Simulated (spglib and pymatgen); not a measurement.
Space group Immm (No. 71); a = 4.069 Å, b = 5.284 Å, c = 8.116 Å, α = β = γ = 90.00°

```json
[
 {"atom": "Tm", "site": "4j", "symmetry": "mm2", "x": "0.0000", "y": "0.5000", "z": "0.2059"},
 {"atom": "Ga", "site": "2a", "symmetry": "mmm", "x": "0.0000", "y": "0.0000", "z": "0.0000"},
 {"atom": "Co", "site": "4h", "symmetry": "m2m", "x": "0.0000", "y": "0.2152", "z": "0.5000"}
]
```

Task: List the strongest reflections for neutron radiation (λ = 1.5401 Å).

Result: Simulated powder pattern, neutron, λ = 1.5401 Å (kinematic, ideal powder, no thermal factors, coherent scattering alone; the 30 strongest lines at most, above 1 %, up to 2θ = 90°):

```json
[
 {"2θ (°)": "24.44", "I/Imax (%)": "9.3", "hkl": "(101)"},
 {"2θ (°)": "27.64", "I/Imax (%)": "6.4", "hkl": "(110)"},
 {"2θ (°)": "33.89", "I/Imax (%)": "19", "hkl": "(020)"},
 {"2θ (°)": "35.52", "I/Imax (%)": "100", "hkl": "(112)"},
 {"2θ (°)": "37.30", "I/Imax (%)": "31", "hkl": "(013)"},
 {"2θ (°)": "39.97", "I/Imax (%)": "6.4", "hkl": "(103)"},
 {"2θ (°)": "40.71", "I/Imax (%)": "8.0", "hkl": "(022)"},
 {"2θ (°)": "42.23", "I/Imax (%)": "43", "hkl": "(121)"},
 {"2θ (°)": "44.48", "I/Imax (%)": "28", "hkl": "(200)"},
 {"2θ (°)": "44.61", "I/Imax (%)": "14", "hkl": "(004)"},
 {"2θ (°)": "56.90", "I/Imax (%)": "5.2", "hkl": "(130)"},
 {"2θ (°)": "57.07", "I/Imax (%)": "15", "hkl": "(220)"},
 {"2θ (°)": "57.18", "I/Imax (%)": "4.4", "hkl": "(024)"},
 {"2θ (°)": "59.40", "I/Imax (%)": "28", "hkl": "(213)"},
 {"2θ (°)": "61.43", "I/Imax (%)": "12", "hkl": "(105)"},
 {"2θ (°)": "61.70", "I/Imax (%)": "25", "hkl": "(132)"},
 {"2θ (°)": "61.86", "I/Imax (%)": "8.0", "hkl": "(222)"},
 {"2θ (°)": "62.89", "I/Imax (%)": "20", "hkl": "(033)"},
 {"2θ (°)": "64.82", "I/Imax (%)": "15", "hkl": "(204)"},
 {"2θ (°)": "71.32", "I/Imax (%)": "12", "hkl": "(040)"},
 {"2θ (°)": "72.04", "I/Imax (%)": "50", "hkl": "(125)"},
 {"2θ (°)": "75.20", "I/Imax (%)": "6.0", "hkl": "(224)"},
 {"2θ (°)": "76.06", "I/Imax (%)": "30", "hkl": "(312)"},
 {"2θ (°)": "76.66", "I/Imax (%)": "4.5", "hkl": "(141)"},
 {"2θ (°)": "80.26", "I/Imax (%)": "29", "hkl": "(233)"},
 {"2θ (°)": "80.36", "I/Imax (%)": "16", "hkl": "(321)"},
 {"2θ (°)": "85.68", "I/Imax (%)": "12", "hkl": "(017)"},
 {"2θ (°)": "86.25", "I/Imax (%)": "5.8", "hkl": "(206)"},
 {"2θ (°)": "88.06", "I/Imax (%)": "19", "hkl": "(240)"},
 {"2θ (°)": "88.15", "I/Imax (%)": "8.6", "hkl": "(044)"}
]
```

The structure is the DFT-relaxed one (GGA, GGA+U or r2SCAN) of Materials Project entry mp-1206838. Analysis: spglib and pymatgen, 0.01 Å.
